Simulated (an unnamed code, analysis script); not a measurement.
**MnPd: how near to magnetism**

Aim: the energy of MnPd as its total moment is fixed at a series of values, and its answer to a field.

Main program and level: unnamed code; PBE, PAW set soft_2.

## Step 1: The starting structure

It takes space group P4/mmm (No. 123, tetragonal). The conventional cell has a = 2.877 Å, b = 2.877 Å, c = 3.585 Å, α = 90.00°, β = 90.00°, γ = 90.00°. Nearest to Mn lie 8 Pd at 2.71 Å and 4 Mn at 2.88 Å. Nearest to Pd lie 8 Mn at 2.71 Å and 4 Pd at 2.88 Å. Farther neighbours are not listed.

Structure file:

```cif
data_structure
_symmetry_space_group_name_H-M 'P4/mmm'
_symmetry_Int_Tables_number 123
_cell_length_a 2.8770
_cell_length_b 2.8770
_cell_length_c 3.5850
_cell_angle_alpha 90.000
_cell_angle_beta 90.000
_cell_angle_gamma 90.000
_cell_volume 29.67
loop_
_atom_site_label
_atom_site_type_symbol
_atom_site_symmetry_multiplicity
_atom_site_Wyckoff_symbol
_atom_site_fract_x
_atom_site_fract_y
_atom_site_fract_z
_atom_site_occupancy
Mn1 Mn 1 a 0.00000 0.00000 0.00000 1
Pd1 Pd 1 d 0.50000 0.50000 0.50000 1
```

## Step 2: Starting state

The work starts on two spin channels, which tell the size of the moments.

The input, input.yaml:

```yaml
crystal:
  lattice:
    - [2.877, 0.0, 0.0]
    - [0.0, 2.877, 0.0]
    - [0.0, 0.0, 3.585]
  atoms:
    - { symbol: Mn, position: [0.0, 0.0, 0.0], spin: 3.5 }
    - { symbol: Pd, position: [0.5, 0.5, 0.5] }
magnetization:
  spin_polarized: true
kpoints:
  mp_grid: { grid: [12, 12, 10] }
hamiltonian:
  xc: pbe
scf:
  occupations: { method: fermi_dirac, width: 0.05 }
  max_iter: 120
  convergence: { dr2_threshold: 1.0e-08 }
output:
  write_density: true
  write_potential: true
  elf: true
  volumetric_format: npy
```

The run is started by

```
> dft run input.yaml --threads 1 --pin off --max-ram 2560MiB --backend cpu --events-out ev --progress --plain --runs-dir out
```

Numbers of over 12 decimals in the logs are rounded to 6 here.

What it wrote:

```text
Engine: dft, x86_64-unknown-linux-gnu
Pseudopotentials: kind: paw
Pseudopotential: Mn, paw, valence charge 15, recommended cutoff 420 eV (normal), Mn.paw
Pseudopotential: Pd, paw, valence charge 18, recommended cutoff 420 eV (normal), Pd.paw
Functional definition: PBE
  parameter kappa = 0.804
  parameter beta = 0.066725
  exchange = pbe_x(kappa = kappa, mu = beta*pi^2/3)
  correlation = pbe_c(beta = beta)
Crystal: 2 atoms, lattice volume = 29.674 Å³
Basis set: ecut = 420 eV, 575 PW (Γ)
Bands: 23, of which v1, the nominal top of the filled ones, is band 17 counted from 1 (16 counted from 0)
Symmetry: 16 space group operations
Space group: P4/mmm (ITA 123), of the structure as read, at distance tolerance 3.1e-5 Å
Magnetic group: BNS 123.339 (UNI 999), of the structure as read, at distance tolerance 3.1e-5 Å
k-points: 168 of 1440
Non-local potential: Mn, projectors of the file, l = 0: 3, l = 1: 2, l = 2: 3, l = 3: 1
Non-local potential: Pd, projectors of the file, l = 0: 2, l = 1: 2, l = 2: 2, l = 3: 1
PAW form: soft (Blöchl's): semilocal exchange-correlation on the pseudo side does not see the compensation charge
PAW one-centre angular grid: Mn, 590 points (default); XC on 64 Gauss nodes
PAW one-centre angular grid: Pd, 590 points (default); XC on 64 Gauss nodes
Initial density: superposition of atomic densities (chi_scale 0.1, normalization cell)
Starting moments: Σ|m| = 3.5 μB on 1 of 2 sites
Initial wavefunctions: pseudopotential atomic-orbital guess
Functional: x = pbe(κ = 0.804, μ = 0.219515), c = pbe(β = 0.066725)
SCF iter   1: F=—  HF=-10873.754600 eV  |F-HF|=—  |Δ(HF+E_count)|=         —  Δρ=1.27e-1 (↑1.06e-1 ↓1.27e-1)  dr2=2.36e1  dr2_m=6.65e-2  M=3.401 μB ∫|m|=3.472 μB  β_m=0.30  ethr=3.10e-3  ⟨swp⟩=4.9  Hψ=29405  notcnv=0
Mixer restart at iter 1: flushing history
preconditioner: auto → none  [metal: Δε(μ)=0.002 eV  Ē_g=8.129 eV  σ=0.050 eV  W_gap=0.01  n_scr=6 (ndim 8)  ℏωp=28.1 eV  f_vac=0.000  D(μ)=3.37/eV (n_scr^D=40)  sad-step TF]
SCF iter   2: F=—  HF=-10872.232719 eV  |F-HF|=—  |Δ(HF+E_count)|=    1.52e0  Δρ=6.19e-2 (↑4.44e-2 ↓6.19e-2)  dr2=2.21e0  dr2_m=4.55e-1  M=4.215 μB ∫|m|=4.259 μB  β_m=0.36  ethr=3.10e-3  ⟨swp⟩=2.9  Hψ=17568  notcnv=0  defer=247
SCF iter   3: F=—  HF=-10872.006946 eV  |F-HF|=—  |Δ(HF+E_count)|=   2.26e-1  Δρ=3.51e-2 (↑3.51e-2 ↓3.01e-2)  dr2=9.75e-2  dr2_m=2.48e-1  M=4.320 μB ∫|m|=4.381 μB  β_m=0.57  ethr=3.10e-3  ⟨swp⟩=2.2  Hψ=12894  notcnv=0  defer=324
SCF iter   4: F=—  HF=-10872.048575 eV  |F-HF|=—  |Δ(HF+E_count)|=         —  Δρ=1.84e-2 (↑1.53e-2 ↓1.84e-2)  dr2=2.64e-1  dr2_m=8.04e-3  M=4.322 μB ∫|m|=4.401 μB  β_m=0.57  ethr=2.95e-4  ⟨swp⟩=3.0  Hψ=16966  notcnv=0  defer=365
Mixer restart at iter 4: flushing history
SCF iter   5: F=—  HF=-10872.093531 eV  |F-HF|=—  |Δ(HF+E_count)|=   4.50e-2  Δρ=3.16e-2 (↑3.16e-2 ↓1.12e-2)  dr2=4.44e-1  dr2_m=4.08e-2  M=4.356 μB ∫|m|=4.452 μB  β_m=0.34  ethr=2.95e-4  ⟨swp⟩=3.2  Hψ=18125  notcnv=0  defer=375
SCF iter   6: F=—  HF=-10872.000580 eV  |F-HF|=—  |Δ(HF+E_count)|=   9.30e-2  Δρ=9.68e-3 (↑9.68e-3 ↓3.58e-3)  dr2=1.01e-2  dr2_m=1.12e-2  M=4.342 μB ∫|m|=4.435 μB  β_m=0.64  ethr=2.95e-4  ⟨swp⟩=2.9  Hψ=15776  notcnv=0  defer=352
SCF iter   7: F=—  HF=-10872.001816 eV  |F-HF|=—  |Δ(HF+E_count)|=   1.24e-3  Δρ=3.94e-3 (↑2.50e-3 ↓3.94e-3)  dr2=1.32e-2  dr2_m=2.99e-4  M=4.339 μB ∫|m|=4.437 μB  β_m=0.53  ethr=3.05e-5  ⟨swp⟩=2.4  Hψ=15682  notcnv=0  defer=357
SCF iter   8: F=—  HF=-10871.998729 eV  |F-HF|=—  |Δ(HF+E_count)|=   3.09e-3  Δρ=2.80e-4 (↑1.65e-4 ↓2.80e-4)  dr2=1.47e-5  dr2_m=9.78e-6  M=4.340 μB ∫|m|=4.440 μB  β_m=0.55  ethr=3.05e-5  ⟨swp⟩=2.0  Hψ=12126  notcnv=0  defer=354
SCF iter   9: F=—  HF=-10871.998724 eV  |F-HF|=—  |Δ(HF+E_count)|=   4.82e-6  Δρ=6.77e-5 (↑6.38e-5 ↓6.77e-5)  dr2=1.60e-6  dr2_m=7.17e-7  M=4.340 μB ∫|m|=4.440 μB  β_m=0.71  ethr=4.46e-8  ⟨swp⟩=2.0  Hψ=13201  notcnv=0  defer=353
SCF iter  10: F=—  HF=-10871.998727 eV  |F-HF|=—  |Δ(HF+E_count)|=   2.98e-6  Δρ=1.53e-5 (↑1.53e-5 ↓1.40e-5)  dr2=3.65e-8  dr2_m=4.63e-8  M=4.340 μB ∫|m|=4.440 μB  β_m=0.80  ethr=4.83e-9  ⟨swp⟩=2.0  Hψ=10600  notcnv=0  defer=353
SCF iter  11: F=—  HF=-10871.998727 eV  |F-HF|=—  |Δ(HF+E_count)|=   1.86e-7  Δρ=2.85e-6 (↑1.45e-6 ↓2.85e-6)  dr2=7.70e-10  dr2_m=1.11e-9  M=4.340 μB ∫|m|=4.441 μB  β_m=0.88  ethr=1.11e-10  ⟨swp⟩=2.2  Hψ=11820  notcnv=0  defer=353
SCF iter  12: F=-10871.998727 eV  HF=-10871.998727 eV  |F-HF|=4.80e-10  |Δ(HF+E_count)|=   3.98e-9  Δρ=9.60e-7 (↑4.11e-7 ↓9.60e-7)  dr2=6.00e-10  dr2_m=7.52e-11  M=4.340 μB ∫|m|=4.441 μB  ethr=2.33e-12  ⟨swp⟩=4.6  Hψ=27940  notcnv=0
SCF 1 converged in 12 iterations: F = -10871.998727 eV  dr2 = 6.00e-10
  greatest PAW one-centre occupation: 1.002 electrons in one spin orbital (limit 2), on the Mn atom at site 0 (counted from 0), in its partial waves of l = 1
the search or the solves at the SCF's close seem to have found levels that the self-consistency loop had missed (the run counts 1). By its estimate they hold under 1e-12 electrons; where the run keeps them, the occupations were computed again with them
SCF converged after 12 iterations
Magnetization: 4.3397 μB (18.6698 up, 14.3302 down)
Absolute magnetization: 4.4409 μB (∫|ρ↑−ρ↓|, with the PAW one-centre terms)
Spin contamination: 0.0944 ħ² per cell (⟨S²⟩ above its minimum at these occupations)
Per-site moments (μB) at R_I (Å): [(3.879564, 1.118447), (0.359291, 1.118447)]
Free energy (F): -10871.998727 eV
Harris-Foulkes:  -10871.998727 eV  (|F-HF|=4.80e-10)
Internal energy: -10871.991441 eV  (E = F + TS)
E sigma→0 (E₀):  -10871.995084 eV
Entropy (-TS):   -0.007287 eV (-3.643 meV/atom)
Fermi energy:    17.485028 eV
--- Per-component energies (eV) ---
  E_band       = -391.169465
  E_kinetic    = 814.399606
  E_local      = -3694.861513  (includes V_loc(G=0)·N_el)
  E_nonlocal   = 464.735608
  E_hartree    = 1506.967432
  E_xc         = -281.280960
  E_vxc        = -355.654273  (∫ρ·V_xc dr)
  E_paw        = -5054.063484  (= ΣΔE_a)
  E_vpaw       = -633.724493  (= ΣTr[D̂ρ^β])
  E_aug_tail   = 0.000195  (compensation charges beyond the density's cutoff)
  E_ewald      = -4627.888324
  E_smearing   = -0.007287  (= −TS)
  E_closure    = 0.000000  (closes the sum)
  Σ components = -10871.998727   (vs F -10871.998727, Δ=0.00e0)
--- Band table (eV; the first three rows and the last of 336) ---
  k-point 0 ↑: bands = [... 13 lower, 14.9284, 15.1666, 15.9413, 16.5745, 16.8566, 16.8566, 21.2276, 27.7246, ... 2 higher]
  k-point 1 ↑: bands = [... 13 lower, 14.8585, 15.1984, 15.9025, 16.5373, 16.7469, 16.7469, 20.5417, 27.9851, ... 2 higher]
  k-point 2 ↑: bands = [... 13 lower, 14.6616, 15.2913, 15.7925, 16.4300, 16.4540, 16.4540, 19.0882, 28.7266, ... 2 higher]
  k-point 167 ↓: bands = [... 13 lower, 16.9260, 16.9260, 16.9677, 19.6724, 20.4248, 25.5919, 25.5919, 25.6000, ... 2 higher]
```

Wall time 23 s (1 thread of Intel Xeon at 2.70GHz, shared host); peak memory 0.47 GiB.

Reading the cycles: dr2 is the Hartree energy of the density residual (eV), the measure of convergence; HF is the Harris–Foulkes estimate of the energy, which meets the free energy F at convergence.

Spin moment in the atom's sphere by atom:

| atom | spin moment in the atom's sphere (μB) |
| --- | --- |
| Mn1 | 3.88 |
| Pd2 | 0.36 |

Tables count atoms from 1; parts of the log count from 0.

The run ends ferromagnetic, with a net moment of 4.34 μB a cell. With one Mn atom carrying the moment, parallel order of its images is forced by the cell, not found.

Spin density in the ac plane at fractional y = 0.000, with atoms of Mn within 0.2 Å of it.

Ten even steps from '_' (0.0 e/Å³) to '@' (8.1 e/Å³):
```
##**--..________________..--**
----..____________________..--
....________________________..
______________________________
______________________________
______________________________
______________________________
______________________________
______________________________
______________________________
______________________________
______________________________
______________________________
______________________________
....________________________..
----..____________________..--
##**--..________________..--**
@@##==..________________..==##
```
Columns run along a (2.9 Å), rows up along c (3.6 Å). Atoms in or near the plane, at fractional coordinates: Mn at (0.00, 0.00).

Valence density in the ac plane at fractional y = 0.000, with atoms of Mn within 0.2 Å of it. It is the smooth field of the valence electrons, not physical close to the nuclei.

Ten steps, logarithmic in the rise over the least value, from '_' (0 e/Å³) to '@' (29 e/Å³):
```
@@@@##++--..________..--++##@@
%%##**==::..________..::==**##
++++==::..____________..::==++
--::::..________________..::::
....________________________..
______________________________
______________________________
______________________________
______________________________
______________________________
______________________________
______________________________
....________________________..
--::::..________________..::::
++++==::..____________..::==++
%%##**==::..________..::==**##
@@@@##++--..________..--++##@@
@@@@%%**--..________..--**%%@@
```
Columns run along a (2.9 Å), rows up along c (3.6 Å). Atoms in or near the plane, at fractional coordinates: Mn at (0.00, 0.00).

ELF in the ac plane at fractional y = 0.000, with atoms of Mn within 0.2 Å of it. It is the smooth field of the valence electrons, not physical close to the nuclei.

Ten even steps from '_' (0.12) to '@' (0.90):
```
@@@@##++::____....____::++##@@
%%##**--..____....____..--**##
++==--..____..::::..____..--==
....______..::::::::..______..
________....::::::::....______
______......::::::::......____
____........................__
..............................
..............................
..............................
____........................__
______......::::::::......____
________....::::::::....______
....______..::::::::..______..
++==--..____..::::..____..--==
%%##**--..____....____..--**##
@@@@##++::____....____::++##@@
@@@@%%++::____________::++%%@@
```
Columns run along a (2.9 Å), rows up along c (3.6 Å). Atoms in or near the plane, at fractional coordinates: Mn at (0.00, 0.00).

## Step 3: Denser mesh

Levels at the Fermi energy are partly filled, so moments and energy differences can hang on the k-mesh, and the state is solved again on a denser one.

input.yaml, the sections that differ from step 2:

```yaml
crystal:
  lattice:
    - [2.877, 0.0, 0.0]
    - [0.0, 2.877, 0.0]
    - [0.0, 0.0, 3.585]
  atoms:
    - { symbol: Mn, position: [0.0, 0.0, 0.0], spin: 3.88 }
    - { symbol: Pd, position: [0.5, 0.5, 0.5] }
kpoints:
  mp_grid: { grid: [13, 13, 11] }
basis:
  ecutwfc: 420.0
checkpoint:
  read: start
  write: ck
  compress: false
  write_wavefunctions: false
  write_every: 100000
# magnetization, hamiltonian, scf: as in step 2
# output: removed
```

The run is started by

```
> dft run input.yaml --threads 2 --pin off --max-ram 5120MiB --backend cpu --events-out ev --progress --plain --runs-dir out
```

What it wrote:

```text
[...]
SCF converged after 7 iterations
Magnetization: 4.3437 μB (18.6719 up, 14.3281 down)
Absolute magnetization: 4.4469 μB (∫|ρ↑−ρ↓|, with the PAW one-centre terms)
[...]
Per-site moments (μB) at R_I (Å): [(3.888618, 1.118447), (0.353968, 1.118447)]
Free energy (F): -10871.997565 eV
[...]
Internal energy: -10871.990574 eV  (E = F + TS)
E sigma→0 (E₀):  -10871.994070 eV
Entropy (-TS):   -0.006990 eV (-3.495 meV/atom)
Fermi energy:    17.462537 eV
[...]
```

Wall time 5.5 s (2 threads); peak memory 0.46 GiB; 9.8 s of CPU time.

Spin moment in the atom's sphere by atom:

```csv
atom,spin moment in the atom's sphere (μB)
Mn1,3.89
Pd2,0.35
```

The run ends ferromagnetic, with a net moment of 4.34 μB a cell, against 4.34 μB on the first mesh.

## Step 4: Without spin

The state without spin is the zero of E(M).

input.yaml, the sections that differ from step 3:

```yaml
crystal:
  lattice:
    - [2.877, 0.0, 0.0]
    - [0.0, 2.877, 0.0]
    - [0.0, 0.0, 3.585]
  atoms:
    - { symbol: Mn, position: [0.0, 0.0, 0.0] }
    - { symbol: Pd, position: [0.5, 0.5, 0.5] }
# kpoints, hamiltonian, scf, basis: as in step 3
# magnetization: removed
# checkpoint: removed
```

The run is started by

```
> dft run input.yaml --threads 1 --pin off --max-ram 2560MiB --backend cpu --events-out ev --progress --plain --runs-dir out
```

What it wrote:

```text
[...]
Crystal: 2 atoms, lattice volume = 29.674 Å³
Basis set: ecut = 420 eV, 575 PW (Γ)
Bands: 21, of which v1, the nominal top of the filled ones, is band 17 counted from 1 (16 counted from 0)
Symmetry: 16 space group operations
[...]
k-points: 168 of 1859
[...]
SCF iter   1: F=—  HF=-10870.697632 eV  |F-HF|=—  |Δ(HF+E_count)|=         —  Δρ=8.34e-3  dr2=1.83e-2  ethr=1.77e-3  ⟨swp⟩=5.3  Hψ=14540  notcnv=0
[...]
SCF iter   7: F=-10870.696988 eV  HF=-10870.696988 eV  |F-HF|=6.42e-10  |Δ(HF+E_count)|=  3.07e-10  Δρ=2.85e-6  dr2=1.24e-9  ethr=3.03e-11  ⟨swp⟩=2.5  Hψ=7497  notcnv=0
SCF 1 converged in 7 iterations: F = -10870.696988 eV  dr2 = 1.24e-9
[...]
SCF converged after 7 iterations
Free energy (F): -10870.696988 eV
[...]
Internal energy: -10870.647113 eV  (E = F + TS)
E sigma→0 (E₀):  -10870.672050 eV
Entropy (-TS):   -0.049875 eV (-24.938 meV/atom)
Fermi energy:    17.007910 eV
[...]
```

The job ended after 5.6 s (1 thread; peak memory 0.38 GiB).

The free collinear run lies 1301 meV below it.

## Step 5: Without spin, levels printed

input.yaml: that of step 4 with these lines changed.

```diff
@@ -18 +18,3 @@
   ecutwfc: 420.0
+output:
+  eigenvalues: true
```

What it wrote:

```text
[...]
Crystal: 2 atoms, lattice volume = 29.674 Å³
Basis set: ecut = 420 eV, 575 PW (Γ)
Bands: 21, of which v1, the nominal top of the filled ones, is band 17 counted from 1 (16 counted from 0)
Symmetry: 16 space group operations
[...]
k-points: 168 of 1859
[...]
Fermi energy:    17.007910 eV
[...]
--- Band table (eV; the first three rows and the last of 168) ---
  k-point 0: bands = [... 13 lower, 15.2590, 16.0749, 16.9395, 17.6762, 17.8046, 17.8046, 21.4225, 27.9708]
  k-point 1: bands = [... 13 lower, 15.2742, 16.0247, 16.9036, 17.6561, 17.7226, 17.7226, 20.8679, 28.1898]
  k-point 2: bands = [... 13 lower, 15.3163, 15.8860, 16.7903, 17.5065, 17.5065, 17.6009, 19.6420, 28.8168]
  k-point 167: bands = [... 13 lower, 15.3708, 15.4929, 16.3699, 17.2371, 17.9187, 23.5250, 24.2839, 24.6016]
[key lines of the parts left out:]
SCF converged after 7 iterations
Free energy (F): -10870.696988 eV
```

It took 3.7 s on 1 thread; peak memory 0.37 GiB.

## Step 6: Total moment fixed at 0.556 μB

Two Fermi levels, one a spin, hold the total moment exactly, which reaches states that a free run would leave.

input.yaml, the sections that differ from step 5:

```yaml
crystal:
  lattice:
    - [2.877, 0.0, 0.0]
    - [0.0, 2.877, 0.0]
    - [0.0, 0.0, 3.585]
  atoms:
    - { symbol: Mn, position: [0.0, 0.0, 0.0], spin: 0.556 }
    - { symbol: Pd, position: [0.5, 0.5, 0.5] }
magnetization:
  spin_polarized: true
  initial_magnetization: 0.556
  spin_locking: { lock_magnetization: hard }
# kpoints, hamiltonian, scf, basis: as in step 5
# output: removed
```

What it wrote:

```text
[...]
Crystal: 2 atoms, lattice volume = 29.674 Å³
Basis set: ecut = 420 eV, 575 PW (Γ)
Bands: 21, of which v1, the nominal top of the filled ones, is band 17 counted from 1 (16 counted from 0)
Symmetry: 16 space group operations
[...]
k-points: 168 of 1859
[...]
Starting moments: Σ|m| = 0.556 μB on 1 of 2 sites
[...]
SCF iter   1: F=—  HF=-10872.892130 eV  |F-HF|=—  |Δ(HF+E_count)|=         —  Δρ=1.27e-1 (↑1.27e-1 ↓1.21e-1)  dr2=2.74e1  dr2_m=4.03e-2  M=0.556 μB ∫|m|=0.663 μB  β_m=0.30  ethr=3.10e-3  ⟨swp⟩=4.1  Hψ=26197  notcnv=0
[...]
SCF iter  16: F=-10870.815036 eV  HF=-10870.815036 eV  |F-HF|=3.27e-10  |Δ(HF+E_count)|=  9.00e-10  Δρ=5.91e-7 (↑4.61e-7 ↓5.91e-7)  dr2=3.50e-10  dr2_m=7.67e-12  M=0.556 μB ∫|m|=0.960 μB  ethr=3.03e-11  ⟨swp⟩=1.0  Hψ=15456  notcnv=0
SCF 1 converged in 16 iterations: F = -10870.815036 eV  dr2 = 3.50e-10
[...]
SCF converged after 16 iterations
Stability checked in part: among states of this total moment the steps that led to this state did not find it unstable. No probe was made; neither looks for a lower state of another moment (fixed_total_moment; see scf.lower_state_search)
Magnetization: 0.5560 μB (16.7780 up, 16.2220 down)
Absolute magnetization: 1.0296 μB (∫|ρ↑−ρ↓|, with the PAW one-centre terms)
[...]
Per-site moments (μB) at R_I (Å): [(0.675272, 1.118447), (-0.096111, 1.118447)]
Free energy (F): -10870.815036 eV
[...]
Internal energy: -10870.780704 eV  (E = F + TS)
E sigma→0 (E₀):  -10870.797870 eV
Entropy (-TS):   -0.034331 eV (-17.166 meV/atom)
Fermi energy:    17.061721 (↑ 16.850488, ↓ 17.272953) eV
[...]
```

Run time: 28 s. Hardware: 1 thread; peak memory 0.45 GiB.

The energy is -118 meV from the state without spin, and the largest site carries 0.675 μB.

## Step 7: Total moment fixed at 1.111 μB

input.yaml, the sections that differ from step 6:

```yaml
crystal:
  lattice:
    - [2.877, 0.0, 0.0]
    - [0.0, 2.877, 0.0]
    - [0.0, 0.0, 3.585]
  atoms:
    - { symbol: Mn, position: [0.0, 0.0, 0.0], spin: 1.111 }
    - { symbol: Pd, position: [0.5, 0.5, 0.5] }
magnetization:
  spin_polarized: true
  initial_magnetization: 1.111
  spin_locking: { lock_magnetization: hard }
# kpoints, hamiltonian, scf, basis: as in step 6
```

What it wrote:

```text
[...]
Crystal: 2 atoms, lattice volume = 29.674 Å³
Basis set: ecut = 420 eV, 575 PW (Γ)
Bands: 22, of which v1, the nominal top of the filled ones, is band 17 counted from 1 (16 counted from 0)
Symmetry: 16 space group operations
[...]
k-points: 168 of 1859
[...]
Starting moments: Σ|m| = 1.111 μB on 1 of 2 sites
[...]
Magnetization: 1.1110 μB (17.0555 up, 15.9445 down)
Absolute magnetization: 1.4110 μB (∫|ρ↑−ρ↓|, with the PAW one-centre terms)
[...]
Per-site moments (μB) at R_I (Å): [(1.217431, 1.118447), (-0.075987, 1.118447)]
Free energy (F): -10870.948864 eV
[...]
Internal energy: -10870.919657 eV  (E = F + TS)
E sigma→0 (E₀):  -10870.934261 eV
Entropy (-TS):   -0.029207 eV (-14.604 meV/atom)
Fermi energy:    17.044060 (↑ 16.781776, ↓ 17.306343) eV
[...]
[key lines of the parts left out:]
SCF converged after 14 iterations
```

Elapsed: 62 s, on 1 thread; peak memory 0.88 GiB.

The energy is -252 meV from the state without spin, and the largest site carries 1.22 μB.

(Part 1 of 2 ends here.)

[Logs and program files are shortened in this print: banners, set-up blocks, solver, clock and traceback lines can be left out without a mark of their own.]

[Logs are printed without paths, hosts, clocks, repeated set-up lines and the standing remarks that a program may print on its own settings, such as how far it seeks lower states.]

[Hosts, paths, dates, database ids (printed as entryN), source tags and the programs' standing remarks are cut or masked in the printed files.]
